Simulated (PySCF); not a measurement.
FSi, SMILES F[Si] (connectivity only; charge and spin as stated), charge +1, multiplicity 1.

Coordinates come from a B3LYP-D3(BJ)/def2-TZVPD optimisation.

All values below come from PySCF 2.14.0 with TDA-LC-ωPBE/def2-TZVPD.

Vertical excitations; the highest root listed may be one member of a degenerate set. Gas-phase values at a fixed geometry. State labels are in the subgroup C2v.

Computed UV-visible absorptions:
```tsv
state	symmetry	energy (eV)	λ (nm)	f	main pairs
S1	B2	7.50	165	0.294	HOMO→LUMO+1 (degenerate set)
S2	B1	7.50	165	0.294	HOMO→LUMO (degenerate set)
S3	A2	9.22	134	0.000	HOMO−1→LUMO 49 %, HOMO−2→LUMO+1 49 %
S4	A2	9.36	133	0.000	HOMO−2→LUMO+1, HOMO−1→LUMO (degenerate set)
S5	A1	9.36	133	0.000	HOMO−2→LUMO, HOMO−1→LUMO+1 (degenerate set)
S6	A1	10.28	121	0.130	HOMO→LUMO+2 62 %, HOMO−1→LUMO+1 18 %, HOMO−2→LUMO 18 %
S7	A1	12.03	103	0.891	HOMO→LUMO+2 35 %, HOMO−2→LUMO 28 %, HOMO−1→LUMO+1 28 %
S8	B1	12.30	101	0.139	HOMO−3→LUMO, HOMO−2→LUMO+2 (degenerate set)
S9	B2	12.30	101	0.139	HOMO−3→LUMO+1, HOMO−1→LUMO+2 (degenerate set)
S10	B1	13.05	95	0.249	HOMO−2→LUMO+2 81 %, HOMO−3→LUMO 14 %
T1	B1	4.29	289	0	HOMO→LUMO (degenerate set)
T2	B2	4.29	289	0	HOMO→LUMO+1 (degenerate set)
T3	A1	7.99	155	0	HOMO→LUMO+2 83 %
T4	A1	8.66	143	0	HOMO−1→LUMO+1 43 %, HOMO−2→LUMO 43 %, HOMO→LUMO+2 9 %
```
Triplets are in the Tamm–Dancoff approximation.
